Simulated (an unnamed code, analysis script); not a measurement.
**MnI2: turning one moment**

Aim: the energy that it costs to turn one moment of MnI2 against the others.

Program: the unnamed code. Level of theory: LDA with U = 4 eV on Mn d, PAW set soft_2 (files made for PBE). Results are calculated unless marked as measured.

The database entry behind the starting cell has ideal inner coordinates that were not refined, so it need not match the best structure at ambient conditions.

### Step 1. Set-up

It takes space group P-3m1 (No. 164, trigonal). The conventional cell has a = 4.160 Å, b = 4.160 Å, c = 6.820 Å, α = 90.00°, β = 90.00°, γ = 120.00°. Nearest to Mn lie 6 I at 2.95 Å. I has 3 Mn at 2.95 Å nearest. Farther neighbours and most contacts between anions are not listed.

Coordinates:

```cif
data_structure
_symmetry_space_group_name_H-M 'P 1'
_symmetry_Int_Tables_number 1
_cell_length_a 4.1600
_cell_length_b 4.1600
_cell_length_c 13.6400
_cell_angle_alpha 90.000
_cell_angle_beta 90.000
_cell_angle_gamma 120.000
_cell_volume 204.42
loop_
_atom_site_label
_atom_site_type_symbol
_atom_site_fract_x
_atom_site_fract_y
_atom_site_fract_z
_atom_site_occupancy
Mn1 Mn 0.00000 0.00000 0.00000 1
Mn2 Mn 0.00000 0.00000 0.50000 1
I3 I 0.33333 0.66667 0.12500 1
I4 I 0.33333 0.66667 0.62500 1
I5 I 0.66667 0.33333 0.37500 1
I6 I 0.66667 0.33333 0.87500 1
```

The cell of this run holds 6 atoms, 2 of them with a starting moment; values «a cell» refer to the cell of the run in question.

### Step 2. Two spin channels first

A collinear run comes first: it shows whether moments survive, and how large they are.

input.yaml reads:

```yaml
crystal:
  lattice:
    - [4.16, 0.0, 0.0]
    - [-2.08, 3.6026656797, 0.0]
    - [0.0, 0.0, 13.64]
  atoms:
    - { symbol: Mn, position: [0.0, 0.0, 0.0], spin: 4.5 }
    - { symbol: Mn, position: [0.0, 0.0, 0.5], spin: 4.5 }
    - { symbol: I, position: [0.3333333333, 0.6666666667, 0.125] }
    - { symbol: I, position: [0.3333333333, 0.6666666667, 0.625] }
    - { symbol: I, position: [0.6666666667, 0.3333333333, 0.375] }
    - { symbol: I, position: [0.6666666667, 0.3333333333, 0.875] }
magnetization:
  spin_polarized: true
kpoints:
  mp_grid: { grid: [5, 5, 2] }
hamiltonian:
  xc: lda
  hubbard: { sites: [{ species: Mn, l: d, u_eff: 4.0 }] }
scf:
  occupations: { method: fermi_dirac, width: 0.05 }
  max_iter: 120
  convergence: { dr2_threshold: 1.0e-08 }
```

Started as:

```console
dft run input.yaml --threads 4 --pin off --max-ram 8192MiB --backend cpu --events-out ev --progress --plain --runs-dir out
```

Numbers of over 12 decimals in the logs are rounded to 6 here.

What it wrote:

```text
Mn: projections on atomic orbitals take those of the free atom [Ne] 3s2 3p6 3d5 4s2, of charge +0.00 (hamiltonian.pseudopotentials.projection_atoms); the dataset's partial waves leave at most 9.0e-7 of an orbital's norm unspanned inside its sphere
I: projections on atomic orbitals take those of the free atom [Kr] 4d10 5s2 5p5, of charge +0.00 (hamiltonian.pseudopotentials.projection_atoms); the dataset's partial waves leave at most 9.4e-6 of an orbital's norm unspanned inside its sphere
Engine: dft, aarch64-unknown-linux-gnu
Pseudopotentials: kind: paw
Pseudopotential: Mn, paw, valence charge 15, recommended cutoff 420 eV (normal), Mn.paw
Pseudopotential: I, paw, valence charge 17, recommended cutoff 420 eV (normal), I.paw
Functional definition: SPW92
  exchange = slater_x
  correlation = pw_c
Crystal: 6 atoms, lattice volume = 204.424 Å³
Basis set: ecut = 420 eV, 3915 PW (Γ)
Bands: 65, of which v1, the nominal top of the filled ones, is band 49 counted from 1 (48 counted from 0)
Symmetry: 24 space group operations
Space group: P-3m1 (ITA 164), of the structure as read, at distance tolerance 5.9e-5 Å
Magnetic group: BNS 164.85 (UNI 1315), of the structure as read, at distance tolerance 5.9e-5 Å
k-points: 10 of 50
Non-local potential: Mn, projectors of the file, l = 0: 3, l = 1: 2, l = 2: 3, l = 3: 1
Non-local potential: I, projectors of the file, l = 0: 2, l = 1: 2, l = 2: 2, l = 3: 2
PAW form: soft (Blöchl's): semilocal exchange-correlation on the pseudo side does not see the compensation charge
PAW frozen core: Mn, regenerated for the run's functional, and the local potential with it (the file was generated under x = pbe(κ = 0.804, μ = 0.219515), c = pbe(β = 0.066725))
PAW frozen core: I, regenerated for the run's functional, and the local potential with it (the file was generated under x = pbe(κ = 0.804, μ = 0.219515), c = pbe(β = 0.066725))
PAW one-centre angular grid: Mn, 590 points (default); XC on 64 Gauss nodes
PAW one-centre angular grid: I, 590 points (default); XC on 64 Gauss nodes
Initial density: superposition of atomic densities (chi_scale 0.1, normalization cell, long waves kept (reshape's long-wave potential 0.12 eV rms))
Starting moments: Σ|m| = 9 μB on 2 of 6 sites
Initial wavefunctions: pseudopotential atomic-orbital guess
Functional: x = slater, c = lda
SCF iter   1: F=—  HF=-37110.529865 eV  |F-HF|=—  |Δ(HF+E_count)|=         —  Δρ=1.41e-1 (↑4.34e-2 ↓1.41e-1)  dr2=1.11e2  dr2_m=4.93e0  M=5.898 μB ∫|m|=5.923 μB  β_m=0.30  ethr=3.10e-3  ⟨swp⟩=8.2  Hψ=5566  notcnv=0  defer=8
preconditioner: auto → Kerker (q_TF=auto, 2.414 Å⁻¹)  [metal: Δε(μ)=0.010 eV  Ē_g=9.348 eV  σ=0.050 eV  W_gap=0.05  n_scr=52 (ndim 8)  ℏωp=16.8 eV  f_vac=0.076  D(μ)=17.08/eV (n_scr^D=214)]
spin=Collinear: Kerker preconditioning applied to the charge; magnetization (m = ρ↑ − ρ↓) channel mixes plain (no charge-response kernel on spin).
SCF iter   2: F=—  HF=-37105.563553 eV  |F-HF|=—  |Δ(HF+E_count)|=    4.97e0  Δρ=3.92e-2 (↑2.26e-2 ↓3.92e-2)  dr2=3.31e0  dr2_m=8.46e-1  M=10.000 μB ∫|m|=10.000 μB  β_m=1.00  ethr=3.10e-3  ⟨swp⟩=4.0  Hψ=3143  notcnv=0  defer=128
preconditioner: auto → Resta (q_TF=auto, 2.414 Å⁻¹)  ε∞=4.2  [insulator: Δε(μ)=1.726 eV  Ē_g=9.464 eV  σ=0.050 eV  W_gap=1.00  n_scr=52 (ndim 8)  ℏωp=16.8 eV  f_vac=0.061  D(μ)=0.00/eV (n_scr^D=0)  ε∞_Penn≈4.2]
spin=Collinear: Resta preconditioning applied to the charge; magnetization (m = ρ↑ − ρ↓) channel mixes plain (no charge-response kernel on spin).
SCF iter   3: F=—  HF=-37104.935894 eV  |F-HF|=—  |Δ(HF+E_count)|=   6.28e-1  Δρ=1.52e-2 (↑1.07e-2 ↓1.52e-2)  dr2=1.01e0  dr2_m=2.59e-2  M=10.000 μB ∫|m|=10.001 μB  β_m=1.00  ethr=3.10e-3  ⟨swp⟩=2.6  Hψ=2319  notcnv=0  defer=153
SCF iter   4: F=—  HF=-37105.013012 eV  |F-HF|=—  |Δ(HF+E_count)|=   7.71e-2  Δρ=6.25e-3 (↑6.25e-3 ↓3.48e-3)  dr2=6.60e-2  dr2_m=3.20e-2  M=10.000 μB ∫|m|=10.000 μB  β_m=0.30  ethr=1.03e-3  ⟨swp⟩=3.1  Hψ=2720  notcnv=0  defer=155
Mixer restart at iter 4: flushing history
spin-set hold released at iteration 4 (site moments contracting): the magnetisation degrees of freedom join the quasi-Newton model from the next iteration; the mixer history was flushed
SCF iter   5: F=—  HF=-37105.221856 eV  |F-HF|=—  |Δ(HF+E_count)|=   2.09e-1  Δρ=3.50e-3 (↑3.42e-3 ↓3.50e-3)  dr2=2.83e-2  dr2_m=1.61e-2  M=10.000 μB ∫|m|=10.001 μB  β_m=0.63  ethr=6.73e-5  ⟨swp⟩=2.5  Hψ=2019  notcnv=0  defer=155
SCF iter   6: F=—  HF=-37105.449471 eV  |F-HF|=—  |Δ(HF+E_count)|=   2.28e-1  Δρ=3.14e-3 (↑3.14e-3 ↓5.08e-4)  dr2=1.62e-2  dr2_m=4.14e-3  M=10.000 μB ∫|m|=10.001 μB  β_m=0.57  ethr=2.89e-5  ⟨swp⟩=2.0  Hψ=2292  notcnv=0  defer=155
SCF iter   7: F=—  HF=-37105.444337 eV  |F-HF|=—  |Δ(HF+E_count)|=   5.13e-3  Δρ=4.66e-4 (↑4.66e-4 ↓3.81e-4)  dr2=5.46e-4  dr2_m=2.19e-4  M=10.000 μB ∫|m|=10.001 μB  β_m=0.76  ethr=1.66e-5  ⟨swp⟩=2.3  Hψ=2468  notcnv=0  defer=155
SCF iter   8: F=—  HF=-37105.444618 eV  |F-HF|=—  |Δ(HF+E_count)|=   2.81e-4  Δρ=7.76e-5 (↑7.76e-5 ↓6.84e-5)  dr2=5.37e-5  dr2_m=1.86e-6  M=10.000 μB ∫|m|=10.001 μB  β_m=0.88  ethr=5.57e-7  ⟨swp⟩=2.0  Hψ=1572  notcnv=0  defer=155
SCF iter   9: F=—  HF=-37105.444640 eV  |F-HF|=—  |Δ(HF+E_count)|=   2.25e-5  Δρ=2.50e-5 (↑1.72e-5 ↓2.50e-5)  dr2=7.37e-6  dr2_m=2.05e-7  M=10.000 μB ∫|m|=10.001 μB  β_m=0.94  ethr=5.48e-8  ⟨swp⟩=2.0  Hψ=1395  notcnv=0  defer=155
SCF iter  10: F=—  HF=-37105.444642 eV  |F-HF|=—  |Δ(HF+E_count)|=   2.21e-6  Δρ=8.20e-6 (↑7.94e-6 ↓8.20e-6)  dr2=6.98e-7  dr2_m=1.22e-9  M=10.000 μB ∫|m|=10.001 μB  β_m=0.92  ethr=7.52e-9  ⟨swp⟩=3.0  Hψ=2062  notcnv=0  defer=155
SCF iter  11: F=—  HF=-37105.444643 eV  |F-HF|=—  |Δ(HF+E_count)|=   1.67e-7  Δρ=3.91e-6 (↑3.91e-6 ↓3.03e-6)  dr2=8.13e-8  dr2_m=9.16e-10  M=10.000 μB ∫|m|=10.001 μB  β_m=0.96  ethr=7.12e-10  ⟨swp⟩=2.0  Hψ=1965  notcnv=0  defer=155
SCF iter  12: F=-37105.444643 eV  HF=-37105.444643 eV  |F-HF|=5.82e-10  |Δ(HF+E_count)|=   1.86e-8  Δρ=6.69e-7 (↑6.69e-7 ↓6.12e-7)  dr2=4.11e-9  dr2_m=1.45e-11  M=10.000 μB ∫|m|=10.001 μB  ethr=1.02e-11  ⟨swp⟩=3.0  Hψ=2852  notcnv=0
SCF 1 converged in 12 iterations: F = -37105.444643 eV  dr2 = 4.11e-9
  greatest PAW one-centre occupation: 1.004 electrons in one spin orbital (limit 2), on the Mn atom at site 1 (counted from 0), in its partial waves of l = 1
SCF converged after 12 iterations
Magnetization: 10.0000 μB (54.0000 up, 44.0000 down)
Absolute magnetization: 10.0003 μB (∫|ρ↑−ρ↓|, with the PAW one-centre terms)
Spin contamination: 0.0209 ħ² per cell (⟨S²⟩ above its minimum at these occupations)
Per-site moments (μB) at R_I (Å): [(4.620909, 1.214990), (4.620909, 1.214990), (0.049699, 1.214990), (0.049699, 1.214990), (0.049699, 1.214990), (0.049699, 1.214990)]
Free energy (F): -37105.444643 eV
Harris-Foulkes:  -37105.444643 eV  (|F-HF|=5.82e-10)
Internal energy: -37105.444643 eV  (E = F + TS)
E sigma→0 (E₀):  -37105.444643 eV
Fermi energy:    7.159150 eV
--- Per-component energies (eV) ---
  E_band       = -2259.652461
  E_kinetic    = 1350.194078
  E_local      = -13707.521984  (includes V_loc(G=0)·N_el)
  E_nonlocal   = 171.350356
  E_hartree    = 6516.876949
  E_xc         = -725.548906
  E_vxc        = -792.938125  (∫ρ·V_xc dr)
  E_hubbard    = 1.026776  (on-site DFT+U / exact-exchange correction)
  E_vhub       = -19.005621  (the Hubbard potential's part of the band-sum identity)
  E_paw        = -21137.849877  (= ΣΔE_a)
  E_vpaw       = -2295.483858  (= ΣTr[D̂ρ^β])
  E_aug_tail   = 0.000173  (compensation charges beyond the density's cutoff)
  E_ewald      = -9577.864973
  E_core_change = 3.892766  (= ΣΔE_core)
  E_smearing   = -0.000000  (= −TS)
  E_closure    = -0.000000  (closes the sum)
  Σ components = -37105.444643   (vs F -37105.444643, Δ=0.00e0)
Occupation matrices written to <dir>
```

The job ended after 8.2 s (4 threads of Arm Neoverse N1, shared host; peak memory 0.74 GiB; 30 s of CPU time).

Spin moment in the atom's sphere by atom:

| atom | spin moment in the atom's sphere (μB) |
| --- | --- |
| Mn1 | 4.62 |
| Mn2 | 4.62 |
| I3 | 0.05 |
| I4 | 0.05 |
| I5 | 0.05 |
| I6 | 0.05 |

Tables count atoms from 1; parts of the log count from 0.

The run ends ferromagnetic, with a net moment of 10 μB a cell. Only this order was typed.

### Step 3. Turned states in one run

A canted state is in general not stationary, so a lock holds the direction of each moment by a field that the run finds for itself, and its size too. One batch solves all states on one mesh, so that their energies can be subtracted.

The input counts atoms from 0. Atom 1 (Mn) is the turned one, and with it all its lattice images.

input.yaml, the sections that differ from step 2:

```yaml
crystal:
  lattice:
    - [4.16, 0.0, 0.0]
    - [-2.08, 3.6026656797, 0.0]
    - [0.0, 0.0, 13.64]
  atoms:
    - { symbol: Mn, position: [0.0, 0.0, 0.0], spin: 4.62, spin_axis: [0.0, 0.0, 1.0] }
    - { symbol: Mn, position: [0.0, 0.0, 0.5], spin: 4.62, spin_axis: [0.0, 0.0, 1.0] }
    - { symbol: I, position: [0.3333333333, 0.6666666667, 0.125] }
    - { symbol: I, position: [0.3333333333, 0.6666666667, 0.625] }
    - { symbol: I, position: [0.6666666667, 0.3333333333, 0.375] }
    - { symbol: I, position: [0.6666666667, 0.3333333333, 0.875] }
basis:
  ecutwfc: 420.0
magnetization:
  noncollinear: true
magnetic_configurations:
  lock: { kind: vector }
  seed: rotate
  angular_fan:
    site: 1
    rotation_axis: [0, 1, 0]
    angles_deg: [0, 30, 60, 90, 135, 180]
# kpoints, hamiltonian, scf: as in step 2
```

What it wrote:

```text
[...]
davidson cushion auto → off  (block headroom 20 ≥ Hubbard manifold empty extent 10; pin scf.eigensolver.cushion to override)
Crystal: 6 atoms, lattice volume = 204.424 Å³
Basis set: ecut = 420 eV, 3915 PW (Γ)
Bands: 118, of which v1, the nominal top of the filled ones, is band 98 counted from 1 (97 counted from 0)
Symmetry: 12 space group operations
k-points: 26 of 50 (irreducible under 2 space group operations)
[...]
Starting moments: Σ|m| = 9.24 μB on 2 of 6 sites
[...]
iter 1 solved again at ethr=9.31e-2 eV; its pass at ethr=1.00e-1 eV (dr2=9.13e1 eV) is discarded
SCF iter   1: F=-37027.016599 eV  HF=-37110.049304 eV  |F-HF|=8.30e1  |Δ(HF+E_count)|=         —  Δρ=1.63e-1  dr2=9.11e1  dr2_m=4.25e0  ethr=9.31e-2  |M|=6.59e0 ∫|m|=6.60e0 μB  |m|>n=0.0e0 m-floor=0.0e0 τ_xc=2.7e-31  β_m=0.30  ⟨swp⟩=2.0  Hψ=13863  notcnv=0
[...]
spin=Noncollinear: Kerker preconditioning applied to the charge; magnetization (m_x, m_y, m_z) channels mix plain (no charge-response kernel on spin).
[...]
SCF iter   2: F=-37103.542340 eV  HF=-37105.488244 eV  |F-HF|=1.95e0  |Δ(HF+E_count)|=    4.56e0  Δρ=3.86e-2  dr2=2.75e0  dr2_m=4.14e-1  ethr=2.54e-3  |M|=1.00e1 ∫|m|=1.00e1 μB  |m|>n=0.0e0 m-floor=0.0e0 τ_xc=8.3e-29  β_m=0.28  ⟨swp⟩=6.3  Hψ=14466  notcnv=0  defer=21
[...]
spin=Noncollinear: Resta preconditioning applied to the charge; magnetization (m_x, m_y, m_z) channels mix plain (no charge-response kernel on spin).
SCF iter   3: F=-37104.689561 eV  HF=-37105.202915 eV  |F-HF|=5.13e-1  |Δ(HF+E_count)|=   2.85e-1  Δρ=2.56e-2  dr2=1.12e0  dr2_m=3.07e-1  ethr=2.54e-3  |M|=1.00e1 ∫|m|=1.00e1 μB  |m|>n=0.0e0 m-floor=0.0e0 τ_xc=2.9e-29  β_m=0.64  ⟨swp⟩=3.0  Hψ=6725  notcnv=0  defer=1
[...]
SCF iter  13: F=-37105.444643 eV  HF=-37105.444643 eV  |F-HF|=3.06e-10  |Δ(HF+E_count)|=   1.35e-8  Δρ=1.20e-6  dr2=2.68e-9  dr2_m=1.48e-10  ethr=8.62e-11  |M|=1.00e1 ∫|m|=1.00e1 μB  |m|>n=0.0e0 m-floor=0.0e0 τ_xc=8.8e-30  ⟨swp⟩=4.0  Hψ=6638  notcnv=0  defer=1
SCF 1 converged in 13 iterations: F = -37105.444643 eV  dr2 = 2.68e-9
[...]
the search or the solves at the SCF's close seem to have found levels that the self-consistency loop had missed (the run counts 1). By its estimate they hold under 1e-12 electrons; where the run keeps them, the occupations were computed again with them
── magnetic configuration reference member: converged ──
── magnetic configuration member 1/6: fan1.0 ──
[...]
Starting moments: Σ|m| = 9.24182 μB on 2 of 6 sites; this step starts from the density that it was given
[...]
eigensolver tolerance schedule: the retry pair's looser diagonalisation over-reported the residual by 178099.85 of it (diagonalisation noise at an unbounded share of the residual, at the tolerance the schedule requests for it); recorded, not acted on — ethr = c·dr2/N_el stays at c = 1.0e-1
[...]
SCF 1 converged in 2 iterations: F = -37105.444643 eV  dr2 = 3.75e-9
── member 1 fan1.0: converged ──
── magnetic configuration member 2/6: fan1.30 ──
Symmetry: 2 space group operations
k-points: 26 of 50
[...]
SCF 1 converged in 4 iterations: F = -37105.444817 eV  dr2 = 1.69e-9
[...]
── member 2 fan1.30: converged ──
── magnetic configuration member 3/6: fan1.60 ──
[...]
SCF 1 converged in 5 iterations: F = -37105.445293 eV  dr2 = 2.77e-9
── member 3 fan1.60: converged ──
── magnetic configuration member 4/6: fan1.90 ──
[...]
SCF 1 converged in 5 iterations: F = -37105.445943 eV  dr2 = 1.80e-9
── member 4 fan1.90: converged ──
── magnetic configuration member 5/6: fan1.135 ──
[...]
SCF 1 converged in 6 iterations: F = -37105.446859 eV  dr2 = 3.60e-10
── member 5 fan1.135: converged ──
── magnetic configuration member 6/6: fan1.180 ──
[...]
SCF 1 converged in 5 iterations: F = -37105.447238 eV  dr2 = 3.54e-9
── member 6 fan1.180: converged ──
SCF converged after 13 iterations
Stability not checked: this state was not tested for a lower state beside it, because a magnetisation constraint still acts at the end of the SCF (magnetization_constraint; see scf.lower_state_search)
Magnetization: |M| = 10.0000 μB,  M = (+0.0000, +0.0000, +10.0000) μB
Absolute magnetization: 10.0003 μB (∫|m|, with the PAW one-centre terms)
  site 0: m = (+0.0000, -0.0000, +4.6209) μB, |m| = 4.6209 μB  (R = 1.21 Å)
  site 1: m = (+0.0000, -0.0000, +4.6209) μB, |m| = 4.6209 μB  (R = 1.21 Å)
  site 2: m = (+0.0000, +0.0000, +0.0497) μB, |m| = 0.0497 μB  (R = 1.21 Å)
  site 3: m = (+0.0000, +0.0000, +0.0497) μB, |m| = 0.0497 μB  (R = 1.21 Å)
  site 4: m = (+0.0000, -0.0000, +0.0497) μB, |m| = 0.0497 μB  (R = 1.21 Å)
  site 5: m = (+0.0000, -0.0000, +0.0497) μB, |m| = 0.0497 μB  (R = 1.21 Å)
--- Magnetisation constraints (ε_frz = 1.0e-4 eV) ---
  site  kind           target                      achieved (μB)             |Δ|max (μB)  g (eV/μB)                     λ_eff  esc  ok   flags
  0     per_site_axis  ê (+0.000, +0.000, +1.000)  (-0.000, +0.000, +4.621)  6.84e-16     (-1.4e-15, +2.6e-32, +0.0e0)  1.000  0    yes
  1     per_site_axis  ê (+0.000, +0.000, +1.000)  (+0.000, +0.000, +4.621)  1.48e-15     (+1.7e-15, +3.0e-15, +0.0e0)  1.000  0    yes
Free energy (F): -37105.444643 eV
[...]
Internal energy: -37105.444643 eV  (E = F + TS)
E sigma→0 (E₀):  -37105.444643 eV
Fermi energy:    7.159160 eV
[...]
--- Hubbard shell moments (per corrected site; Tr N, ν in electrons; μ in μ_B) ---
  shell 0: Tr N=5.2648  μ_S=(-0.0000, -0.0000, +4.7186)  μ_L=(+0.0000, -0.0000, -0.0000)  μ=(+0.0000, -0.0000, +4.7186)  ν=0.0000 along (-0.000, -0.000, +1.000)
[...]
--- Band table (eV; the first three rows and the last of 26) ---
  k-point 0: bands = [... 94 lower, 5.7661, 5.7661, 5.9270, 5.9270, 8.6593, 8.7962, 8.8028, 8.8077, ... 16 higher]
  k-point 1: bands = [... 94 lower, 5.8570, 5.8570, 5.8570, 5.8570, 8.8012, 8.8012, 8.8086, 8.8086, ... 16 higher]
  k-point 2: bands = [... 94 lower, 5.3524, 5.6235, 5.6818, 5.8386, 8.6800, 8.6886, 9.0371, 9.0474, ... 16 higher]
  k-point 25: bands = [... 94 lower, 4.9407, 4.9407, 5.6169, 5.6169, 8.8943, 8.8943, 8.9718, 8.9718, ... 16 higher]
Occupation matrices written to <dir>
--- Magnetic configurations: 6 members + reference (common group order 2, 26 k-points under it; vector lock λ = 1 eV/μ_B², moment radius default, seed rotate, symmetry detected) ---
  F: the free energy, without the constraint's penalty, at the texture the member reached; Δ(F+E_count)@target: (F + electron-count term + first-order target correction) against the reference's — the energy at the target texture, the difference a fit consumes
  member                      status             F (eV) Δ(F+E_count)@target (meV)  max|Δm| μB  max|g| eV/μB  outer  esc   |G|
  reference                converged     -37105.4446425                    +0.000    1.48e-15      2.96e-15      0    0    12
  fan1.0                   converged     -37105.4446425                    +0.000     2.82e-8       5.63e-8      0    0    12
  fan1.30                  converged     -37105.4448171                    -0.174     1.46e-4       2.92e-4      0    0     2
[...]
fan1.135                 converged     -37105.4468590                    -2.207     1.53e-3       3.06e-3      0    0     2
[...]
no lower state was looked for behind 7 of the runs: none is made under a magnetisation constraint held to the close
```

It took 8.4 min on 4 threads; peak memory 1.9 GiB; 33 min of CPU time.

The batch gives an energy and a set of moments for each member that converges.

### Step 4. Energies against angle

All numbers here come from the batch. Energies are free energies plus the run's first-order correction to the targets, less the reference.

| angle (°) | energy (meV a cell) | turned moment (μB) |
| --- | --- | --- |
| 0 | 0.00 | 4.621 |
| 30 | -0.17 | 4.621 |
| 60 | -0.65 | 4.620 |
| 90 | -1.30 | 4.620 |
| 135 | -2.21 | 4.619 |
| 180 | -2.58 | 4.619 |

A fit E(θ) = A (1 − cos θ) + B sin²θ to the 5 turned states whose moment kept its size within 15 % gives A = -1.29 meV and B = -0.00597 meV, with an r.m.s. miss under 0.01 meV. A > 0 favours the reference's alignment.

### Step 5. Summary of results

| Item | Value |
| --- | --- |
| energy at 180° | -2.58 meV a cell |
| turned moment | 4.62 μB at 0°, 4.62 μB at 180° |
| bilinear term A | -1.29 meV |
| biquadratic term B | -0.00597 meV |

In words: Turning by 180° lowers the energy by 2.58 meV, so the ferromagnetic reference is not the lowest state. The lock holds the size of the moment too. The biquadratic term is 0.46 % of the bilinear one, so a Heisenberg term alone does well. With two magnetic atoms a cell and E = −Σ J e·e over ordered pairs, the couplings of one atom to all images of the other sum to -0.646 meV. Spin–orbit coupling is switched off, and couplings of the turned atom to its own lattice images don't enter, since these turn with it.

[Logs and program files are shortened in this print: banners, set-up blocks, solver, clock and traceback lines can be left out without a mark of their own.]

[Logs are printed without paths, hosts, clocks, repeated set-up lines and the standing remarks that a program may print on its own settings, such as how far it seeks lower states.]

[Hosts, paths, dates, database ids (printed as entryN), source tags and the programs' standing remarks are cut or masked in the printed files.]
